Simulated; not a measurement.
Bond stretch in NaH, singlet.

Levels of theory: UMP2 = MP2 on UHF/aug-cc-pVTZ, frozen core; UKS-PBE = unrestricted PBE/aug-cc-pVTZ; FCI = unnamed code with full CI/aug-cc-pVTZ, frozen core.

Energies relative to the lowest point of each curve near equilibrium, in mEh:

```tsv
R / Å	UMP2	UKS-PBE
1.41	41.7	36.3
1.51	23.6	20.1
1.68	6.5	5.1
1.74	3.4	2.5
1.81	1.1	0.7
1.99	0.4	0.7
3.12	51.1	40.6
3.47	56.3	49.9
3.79	58.8	55.8
4.13	60.2	60.2
4.65	61.1	64.4
5.13	61.4	66.5
```

### Question
What does FCI give at the same points?

### Answer
1.41: 41.7; 1.51: 23.8; 1.68: 6.7; 1.74: 3.6; 1.81: 1.3; 1.99: 0.3; 3.12: 39.7; 3.47: 50.8; 3.79: 58.5; 4.13: 64.0; 4.65: 68.3; 5.13: 69.8 (mEh).

The unrestricted determinant behind UMP2 is spin-contaminated at 2.37 to 7.55 Å (<S²> up to 1.0, against 0.00 for a pure singlet). The unrestricted determinant behind UKS-PBE is spin-contaminated at 3.12 to 7.55 Å (<S²> up to 1.0, against 0.00 for a pure singlet).
